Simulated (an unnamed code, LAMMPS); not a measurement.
# As in place of Si at several sites of amorphous 86SiO2-14B2O3 (mol %) (92 atoms), part 3 of 3

Aim: make As in place of Si at several sites of amorphous 86SiO2-14B2O3 (mol %) (92 atoms), relax each, and compare their energies.

unnamed code; Kohn-Sham DFT, PBE, PAW (set soft_2), plane waves.

The cell: 24 Si, 8 B and 60 O. The quench rate of 100 K/ps is orders of magnitude faster than experiment. The network of bonds at the start is that of the classical potential that made the cell. Sampling is at Γ alone, for a cell whose shortest periodic width is 11 Å.

So far. Step 3 (Relaxation): The relaxation converged after 13 steps, 3.85 eV below its start, with a largest force component of 0.041 eV/Å. Step 5 (As on a site of Si, site Si13): The relaxation converged after 25 steps, 3.10 eV below its start, with a largest force component of 0.038 eV/Å.

### Step 6. As on a site of Si, site Si12

The site has 4 bonded neighbours (O4) at 1.65 Å on average. 

The input, input.yaml:

```yaml
crystal:
  lattice:
    - [11.0277, 0.0, 0.0]
    - [0.0, 11.0277, 0.0]
    - [0.0, 0.0, 11.0277]
  atoms:
    [... atom lines 1 to 8 left out ...]
    - { symbol: Si, position: [0.42623, 0.57057, 0.2543] }
    - { symbol: Si, position: [0.83879, 0.30904, 0.07004] }
    - { symbol: Si, position: [0.97924, 0.71403, 0.45875] }
    - { symbol: As, position: [0.55278, 0.82253, 0.27636], spin: 0.6 }
    - { symbol: Si, position: [0.22233, 0.39462, 0.90601] }
    - { symbol: Si, position: [0.39848, 0.54342, 0.75322] }
    - { symbol: Si, position: [0.14714, 0.0342, 0.55228] }
    [... atom lines 16 to 92 left out ...]
magnetization:
  spin_polarized: true
kpoints:
  mp_grid: { grid: [1, 1, 1] }
hamiltonian:
  xc: pbe
scf:
  occupations: { method: fermi_dirac, width: 0.025 }
  lower_state_search: "off"
output:
  forces: true
  eigenvalues: true
relax:
  f_tol: 0.05
  max_steps: 90
```

Launch:

```
dft run input.yaml --threads 4 --pin off --max-ram 8192MiB --backend cpu --events-out ev --progress --plain --runs-dir out
```

Numbers of over 12 decimals in the logs are rounded to 6 here.

The log of the run:

```text
[...]
Crystal: 92 atoms, lattice volume = 1341.080 Å³
Basis set: ecut = 420 eV, 26145 PW (Γ), exchange–correlation on 150×150×150 points (8 copies of the dense FFT grid, shifted against one another)
Bands: 339, of which v1, the nominal top of the filled ones, is band 246 counted from 1 (245 counted from 0)
Symmetry: 1 space group operations
[...]
k-points: 1
[...]
Starting moments: Σ|m| = 3 μB on 5 of 92 sites
[...]
SCF iter   1: F=—  HF=-54906.422844 eV  |F-HF|=—  |Δ(HF+E_count)|=         —  Δρ=6.09e-2 (↑5.67e-2 ↓6.09e-2)  dr2=1.66e2  dr2_m=1.17e0  M=1.000 μB ∫|m|=1.120 μB  β_m=0.30  ethr=3.10e-3  ⟨swp⟩=6.0  Hψ=3020  notcnv=0  defer=36
[...]
SCF iter   3: F=—  HF=-54858.161836 eV  |F-HF|=—  |Δ(HF+E_count)|=    7.88e0  Δρ=1.55e-2 (↑1.49e-2 ↓1.55e-2)  dr2=5.29e0  dr2_m=3.38e-1  M=0.999 μB ∫|m|=1.154 μB  β_m=0.30  ethr=3.10e-3  ⟨swp⟩=4.0  Hψ=1005  notcnv=0  defer=176
[...]
SCF iter   7: F=—  HF=-54857.863860 eV  |F-HF|=—  |Δ(HF+E_count)|=   1.25e-2  Δρ=1.54e-3 (↑1.54e-3 ↓1.53e-3)  dr2=1.90e-3  dr2_m=2.87e-2  M=0.999 μB ∫|m|=1.066 μB  β_m=0.30  ethr=2.11e-6  ⟨swp⟩=2.0  Hψ=1178  notcnv=0  defer=178
[...]
SCF iter   9: F=—  HF=-54857.876866 eV  |F-HF|=—  |Δ(HF+E_count)|=   7.38e-3  Δρ=1.19e-4 (↑8.86e-5 ↓1.19e-4)  dr2=1.73e-4  dr2_m=9.80e-5  M=0.999 μB ∫|m|=1.074 μB  β_m=0.70  ethr=2.17e-7  ⟨swp⟩=3.5  Hψ=1363  notcnv=0  defer=178
[...]
SCF iter  11: F=-54857.876863 eV  HF=-54857.876870 eV  |F-HF|=6.97e-6  |Δ(HF+E_count)|=   1.38e-5  Δρ=1.20e-5 (↑1.07e-5 ↓1.20e-5)  dr2=5.05e-6  dr2_m=7.94e-7  M=0.999 μB ∫|m|=1.075 μB  β_m=0.74  ethr=1.21e-8  ⟨swp⟩=5.0  Hψ=2900  notcnv=0
SCF iter  12: F=-54857.876865 eV  HF=-54857.876867 eV  |F-HF|=2.09e-6  |Δ(HF+E_count)|=   3.50e-6  Δρ=5.90e-6 (↑5.90e-6 ↓4.96e-6)  dr2=1.62e-6  dr2_m=2.70e-8  M=0.999 μB ∫|m|=1.076 μB  ethr=1.03e-9  ⟨swp⟩=3.5  Hψ=2359  notcnv=0
SCF 1 converged in 12 iterations: F = -54857.876865 eV  dr2 = 1.62e-6
[...]
relax step   1: F+E_penalty+E_count = -54857.87686457 eV  Δ(F+E_penalty+E_count) = +0.000e0 eV  max|allowed force component| = 4.844e0 eV/Å  Δτ_max = 0.0000 Å  (12 SCF iters, dr2 threshold 6.25e-5 eV, accepted)
[... from here on, the SCF cycles and remarks between the steps are left out ...]
relax step   2: F+E_penalty+E_count = -54859.21652926 eV  Δ(F+E_penalty+E_count) = -1.340e0 eV  max|allowed force component| = 3.435e0 eV/Å  Δτ_max = 0.0890 Å  (6 SCF iters, dr2 threshold 1.00e-4 eV, accepted)
relax step   3: F+E_penalty+E_count = -54860.11074195 eV  Δ(F+E_penalty+E_count) = -8.942e-1 eV  max|allowed force component| = 6.369e-1 eV/Å  Δτ_max = 0.1833 Å  (7 SCF iters, dr2 threshold 1.00e-4 eV, accepted)
relax step   4: F+E_penalty+E_count = -54860.36840954 eV  Δ(F+E_penalty+E_count) = -2.577e-1 eV  max|allowed force component| = 5.579e-1 eV/Å  Δτ_max = 0.2000 Å  (7 SCF iters, dr2 threshold 2.54e-5 eV, accepted)
relax step   5: F+E_penalty+E_count = -54860.50826653 eV  Δ(F+E_penalty+E_count) = -1.399e-1 eV  max|allowed force component| = 3.736e-1 eV/Å  Δτ_max = 0.1990 Å  (7 SCF iters, dr2 threshold 1.95e-5 eV, accepted)
relax step   6: F+E_penalty+E_count = -54860.57137855 eV  Δ(F+E_penalty+E_count) = -6.311e-2 eV  max|allowed force component| = 2.925e-1 eV/Å  Δτ_max = 0.0640 Å  (6 SCF iters, dr2 threshold 6.26e-5 eV, accepted)
relax step   7: F+E_penalty+E_count = -54860.62996314 eV  Δ(F+E_penalty+E_count) = -5.858e-2 eV  max|allowed force component| = 2.866e-1 eV/Å  Δτ_max = 0.2000 Å  (8 SCF iters, dr2 threshold 3.84e-5 eV, accepted)
relax step   8: F+E_penalty+E_count = -54860.65480190 eV  Δ(F+E_penalty+E_count) = -2.484e-2 eV  max|allowed force component| = 8.377e-2 eV/Å  Δτ_max = 0.0476 Å  (6 SCF iters, dr2 threshold 5.04e-5 eV, accepted)
relax step   9: F+E_penalty+E_count = -54860.65615381 eV  Δ(F+E_penalty+E_count) = -1.352e-3 eV  max|allowed force component| = 7.583e-2 eV/Å  Δτ_max = 0.0843 Å  (9 SCF iters, accepted)
relax step  10: F+E_penalty+E_count = -54860.65763862 eV  Δ(F+E_penalty+E_count) = -1.485e-3 eV  max|allowed force component| = 5.307e-2 eV/Å  Δτ_max = 0.0406 Å  (7 SCF iters, accepted)
relax step  11: F+E_penalty+E_count = -54860.65810795 eV  Δ(F+E_penalty+E_count) = -4.693e-4 eV  max|allowed force component| = 5.513e-2 eV/Å  Δτ_max = 0.0242 Å  (9 SCF iters, accepted)
relax step  12: F+E_penalty+E_count = -54860.65872811 eV  Δ(F+E_penalty+E_count) = -6.202e-4 eV  max|allowed force component| = 4.830e-2 eV/Å  Δτ_max = 0.0212 Å  (7 SCF iters, accepted)
SCF converged after 7 iterations
Magnetization: 1.0000 μB (246.0000 up, 245.0000 down)
Absolute magnetization: 1.0765 μB (∫|ρ↑−ρ↓|, with the PAW one-centre terms)
[...]
Per-site moments (μB) at R_I (Å): [(-1.1552708010779252e-6, 0.662670), (3.5195962613717298e-6, 0.665578), (2.888633536373452e-5, 0.666886), (6.806437788366674e-5, 0.673161), (1.9090398786557397e-5, 0.675674), [...]
Free energy (F): -54860.658728 eV
[...]
Internal energy: -54860.658728 eV  (E = F + TS)
E sigma→0 (E₀):  -54860.658728 eV
Entropy (-TS):   -0.000000 eV (-0.000 meV/atom)
Fermi energy:    2.281688 eV
[...]
Σ components = -54860.658728   (vs F -54860.658728, Δ=0.00e0)
--- Forces (eV/Å), atoms counted from 1 ---
  atom   1  Si    -0.00051284    -0.00573789    -0.00249587
  atom   2  Si    -0.00238780    -0.01264895     0.00061209
  atom   3  Si    -0.00357103    -0.00742029    -0.00479268
  atom   4  Si     0.00179373     0.00542383     0.00303856
[...]
atom  92  O     -0.00290517    -0.00265380     0.00017406
  max |Σ_I F_I| component: 2.82e-4 eV/Å
--- Band table (eV) ---
[...]
--- Relaxed structure (12 steps of the walk, 12 accepted, 0 SCFs on fresh bases) ---
  F+E_penalty+E_count = -54860.65872811 eV   max|allowed force component| = 4.830e-2 eV/Å
  atoms:
    - { symbol: Si, position: [0.866405, 0.664345, 0.069366] }
    - { symbol: Si, position: [0.091402, 0.616956, 0.242282] }
    - { symbol: Si, position: [0.703746, 0.502248, 0.210880] }
    - { symbol: Si, position: [0.318281, 0.461473, 0.498387] }
[...]
- { symbol: O, position: [0.903463, 0.057416, 0.285899] }
```

The job ended after 10 min (4 threads of AMD EPYC (Zen 3), shared host; peak memory 2.6 GiB).

The relaxation converged after 12 steps, 2.78 eV below its start, with a largest force component of 0.048 eV/Å.

A closer look about the As atom, after relaxation: 10 atoms, nearest first, numbered in the order of the input, with positions taken from that point.

| atom | x | y | z | distance (Å) | bonds | moment (μB) |
| --- | --- | --- | --- | --- | --- | --- |
| As12 | 0.00 | 0.00 | 0.00 | 0.00 | 4 | 0.10 |
| O46 | -1.10 | -1.33 | -0.31 | 1.75 | 2 | 0.02 |
| O51 | 1.38 | -0.75 | 0.86 | 1.79 | 2 | 0.04 |
| O53 | 0.59 | 0.03 | -1.81 | 1.90 | 2 | 0.19 |
| O85 | -0.97 | 0.67 | 1.55 | 1.95 | 2 | 0.23 |
| Si9 | -1.30 | -2.95 | -0.21 | 3.23 | 4 | 0.00 |
| Si20 | -1.92 | 2.00 | 1.76 | 3.28 | 4 | 0.00 |
| Si24 | 1.95 | -2.05 | 1.70 | 3.30 | 4 | 0.00 |
| Si8 | 1.89 | 0.43 | -2.73 | 3.35 | 4 | 0.00 |
| O36 | -2.67 | 2.42 | 0.37 | 3.63 | 2 | 0.00 |

The column of bonds counts only the pairs O-Si within 2.02 Å, O-B within 1.77 Å, O-As within 2.26 Å; other neighbours, such as metal atoms beside each other in a compound, aren't counted, and periodic images can show an atom twice.

The largest move is 0.75 Å, by O85.

### Step 7. As on a site of Si, site Si9

The site has 4 bonded neighbours (O4) at 1.63 Å on average. 

Input and log are left out; they have the form of those shown for this kind of step.

The job ended after 14 min (4 threads of AMD EPYC (Zen 3), shared host; peak memory 2.7 GiB; 50 min of CPU time).

The relaxation converged after 16 steps, 3.16 eV below its start, with a largest force component of 0.036 eV/Å.

A closer look about the As atom, after relaxation: 11 atoms, nearest first, numbered in the order of the input, with positions taken from that point.

```csv
atom,x,y,z,distance (Å),bonds,moment (μB)
As9,0.00,0.00,0.00,0.00,4,0.09
O61,-1.13,-0.27,-1.30,1.74,2,0.02
O46,0.19,1.76,-0.29,1.79,2,0.07
O37,1.27,-0.84,-1.11,1.89,2,0.19
O41,-1.27,0.03,1.44,1.92,2,0.20
B29,-2.29,-1.00,-1.37,2.85,3,0.00
Si3,2.86,-0.57,-0.86,3.04,4,0.00
O44,3.02,-0.13,0.70,3.11,2,0.00
Si12,1.23,2.96,0.13,3.21,4,0.00
Si4,-1.43,-1.02,2.70,3.22,4,0.00
O76,-0.21,-2.12,2.57,3.34,2,0.00
```

The column of bonds counts only the pairs O-Si within 2.08 Å, O-B within 1.77 Å, O-As within 2.26 Å; other neighbours, such as metal atoms beside each other in a compound, aren't counted, and periodic images can show an atom twice.

The largest move is 1.03 Å, by O58.

### Step 8. As on a site of Si, site Si6

The site has 4 bonded neighbours (O4) at 1.64 Å on average. 

Input and log are left out; they have the form of those shown for this kind of step.

The job ended after 12 min (4 threads of AMD EPYC (Zen 3), shared host; peak memory 2.7 GiB).

The relaxation converged after 14 steps, 2.93 eV below its start, with a largest force component of 0.042 eV/Å.

### Step 9. As on a site of Si, site Si3

The site has 4 bonded neighbours (O4) at 1.63 Å on average. 

Input and log are left out; they have the form of those shown for this kind of step.

Wall time 10 min (4 threads of AMD EPYC (Zen 3), shared host); peak memory 2.7 GiB; 38 min of CPU time.

The relaxation converged after 12 steps, 2.93 eV below its start, with a largest force component of 0.038 eV/Å.

### Step 10. As on a site of Si, site Si7

The site has 4 bonded neighbours (O4) at 1.62 Å on average. 

Input and log are left out; they have the form of those shown for this kind of step.

It took 13 min on 4 threads of AMD EPYC (Zen 3), shared host; peak memory 2.7 GiB.

The relaxation converged after 15 steps, 3.19 eV below its start, with a largest force component of 0.041 eV/Å.

### Step 11. As on a site of Si, site Si14

The site has 4 bonded neighbours (O4) at 1.63 Å on average. 

Input and log are left out; they have the form of those shown for this kind of step.

The job ended after 20 min (4 threads of AMD EPYC (Zen 3), shared host; peak memory 2.7 GiB).

The relaxation converged after 26 steps, 2.84 eV below its start, with a largest force component of 0.048 eV/Å.

### Step 12. As on a site of Si, site Si18

The site has 4 bonded neighbours (O4) at 1.62 Å on average. 

Input and log are left out; they have the form of those shown for this kind of step.

Wall time 13 min (4 threads of AMD EPYC (Zen 3), shared host); peak memory 2.6 GiB; 47 min of CPU time.

The relaxation converged after 14 steps, 3.05 eV below its start, with a largest force component of 0.048 eV/Å.

The surroundings of the As atom, after relaxation, nearest first, numbered as they follow in the input and with coordinates relative to it.

```
atom      x      y      z  distance (Å)  bonds  moment (μB)
As18   0.00   0.00   0.00          0.00      4         0.10
 O66   1.06  -1.27  -0.61          1.76      2         0.03
 O79  -0.35  -0.58   1.65          1.78      2         0.05
 O43   1.49   1.14   0.25          1.89      2         0.17
 O78  -1.65  -0.56  -0.74          1.89      2         0.19
 B26   1.43   2.30  -0.49          2.75      3         0.00
 B32  -0.68   0.04   2.84          2.92      3         0.00
Si16  -2.62   0.25  -1.79          3.18      4         0.00
 O86   0.37   3.16  -0.30          3.20      2         0.00
Si14   1.21  -2.75  -1.29          3.27      4         0.00
 O82  -2.00   1.75  -2.10          3.39      2         0.00
 O38  -0.41   1.36   3.09          3.40      2         0.00
```

The column of bonds counts only the pairs O-Si within 2.08 Å, O-B within 1.77 Å, O-As within 2.26 Å; other neighbours, such as metal atoms beside each other in a compound, aren't counted, and periodic images can show an atom twice.

The largest move is 0.77 Å, by O43.

### Step 13. As on a site of Si, site Si1

The site has 4 bonded neighbours (O4) at 1.63 Å on average. 

Input and log are left out; they have the form of those shown for this kind of step.

Wall time 14 min (4 threads of AMD EPYC (Zen 3), shared host); peak memory 2.7 GiB; 53 min of CPU time.

The relaxation converged after 17 steps, 3.10 eV below its start, with a largest force component of 0.024 eV/Å.

A closer look about the As atom, after relaxation: 11 atoms, nearest first, numbered in the order of the input, with positions taken from that point.

```
atom      x      y      z  distance (Å)  bonds  moment (μB)
 As1   0.00   0.00   0.00          0.00      4         0.10
 O47   0.85  -0.42   1.47          1.75      2         0.02
 O62  -0.11   1.75   0.38          1.80      2         0.08
 O90  -1.68  -0.57   0.63          1.88      2         0.15
 O69   1.53  -0.24  -1.21          1.97      2         0.23
 O60   0.58  -2.58  -0.84          2.77      2         0.00
 Si8  -1.47   2.56  -0.09          2.95      4         0.00
Si23   1.59  -1.77  -1.84          3.00      4         0.00
 Si2   2.45  -0.32   1.85          3.08      4         0.00
 Si3  -1.89  -1.78   1.73          3.12      4         0.00
 O74  -1.59   2.14  -1.70          3.16      2         0.00
```

The column of bonds counts only the pairs O-Si within 2.08 Å, O-B within 1.77 Å, O-As within 2.26 Å; other neighbours, such as metal atoms beside each other in a compound, aren't counted, and periodic images can show an atom twice.

The largest move is 1.13 Å, by O63.

### Step 14. The sites compared

All these cells hold the same atoms, so their energies can be compared with no chemical potential.

```
site  neighbours  mean distance (Å)  atoms within 6 Å  energy over the best site (eV)  before relaxation (eV)  gain on relaxing (eV)  moment (μB)
Si12          O4               1.65                59                            0.00                    0.00                   2.78          1.0
 Si9          O4               1.63                60                            0.15                    0.53                   3.16          1.0
 Si1          O4               1.63                63                            0.17                    0.48                   3.10          1.0
Si13          O4               1.63                61                            0.19                    0.51                   3.10          1.0
 Si6          O4               1.64                60                            0.26                    0.41                   2.93          1.0
 Si7          O4               1.62                57                            0.38                    0.79                   3.19          1.0
Si14          O4               1.63                64                            0.38                    0.43                   2.84          1.0
 Si3          O4               1.63                55                            0.45                    0.60                   2.93          1.0
Si18          O4               1.62                62                            0.50                    0.77                   3.05          1.0
```

Neighbours are those of the relaxed host within 2.08 Å (O-Si); other pairs aren't counted.

### Step 15. Findings

The cheapest site is Si12 (4 neighbours, O4); the dearest, Si18 (4 neighbours, O4), costs 0.50 eV more. Over 9 sites the energy falls with the mean distance to neighbours (correlation -0.79). Relaxation gains 2.8 to 3.2 eV and leaves the best site the same.

**Limits.** Defects are neutral and interact with their images. The reference ran with fermi-dirac smearing of 0.025 eV, but 9 of the 9 defect cells with fermi-dirac smearing of 0.025 eV, spin polarised. In a disordered cell the relaxation can also rearrange atoms far from the site. In the spin-polarised runs the search for a state of lower energy was switched off. Only 9 of the 24 Si sites were tried; unless symmetry makes the others alike to these, a cheaper one may exist. A local or semilocal functional tends to spread out the unpaired spin of such defects.

The DFT runs together took 2.2 h of wall time.

[Logs are printed without paths, hosts, clocks, repeated set-up lines and the standing remarks that a program may print on its own settings, such as how far it seeks lower states.]

[Hosts, paths, dates, database ids (printed as entryN), source tags and the programs' standing remarks are cut or masked in the printed files.]
